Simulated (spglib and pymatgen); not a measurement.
## LiCaCoF6 in P-31c

```cif
data_Ca2Co2F12Li2
_chemical_formula_sum 'Li2 Ca2 Co2 F12'
_space_group_name_H-M_alt 'P-31c'
_space_group_IT_number 163
_space_group_name_Hall '-P 3 2c'
_cell_length_a 5.10063
_cell_length_b 5.10063
_cell_length_c 9.81474
_cell_angle_alpha 90.000
_cell_angle_beta 90.000
_cell_angle_gamma 120.000
loop_
_atom_site_label
_atom_site_type_symbol
_atom_site_symmetry_multiplicity
_atom_site_Wyckoff_symbol
_atom_site_fract_x
_atom_site_fract_y
_atom_site_fract_z
_atom_site_occupancy
Li1 Li 2 c 0.33333 0.66667 0.25000 1
Ca1 Ca 2 b 0.00000 0.00000 0.00000 1
Co1 Co 2 d 0.66667 0.33333 0.25000 1
F1 F 12 i 0.37147 0.02572 0.14178 1
```

How many optical modes are there at Γ, of which symmetry, and which show in IR and Raman spectra?

Point group -3m, 18 atoms in the primitive cell, 54 modes. Γ = 3A1g + 5A2g + 8Eg + 4A1u + 6A2u + 10Eu. Acoustic: A2u + Eu. IR active: 5A2u + 9Eu. Raman active: 3A1g + 8Eg. Silent: 5A2g + 4A1u. (Labels as in phonopy's character tables, standard setting.)

Which tensor components does the point group allow?


| Quantity | Result |
|---|---|
| Point group | -3m |
| Centre of inversion | yes |
| Chiral (Sohncke) group | no |
| Spontaneous polarisation | forbidden |
| Dielectric tensor | 2 independent; non-zero ε11, ε22, ε33 |
| Piezoelectric tensor | all zero |
| Elastic tensor | 6 independent; non-zero C11, C12, C13, C15, C22, C23, C25, C33, C44, C46, C55, C66 |

(Cartesian frame: a along x, b in the xy plane; Voigt indices.)

Coordinates from mp-555143 of the Materials Project (computed, not measured). By spglib and pymatgen, symprec 0.01 Å.
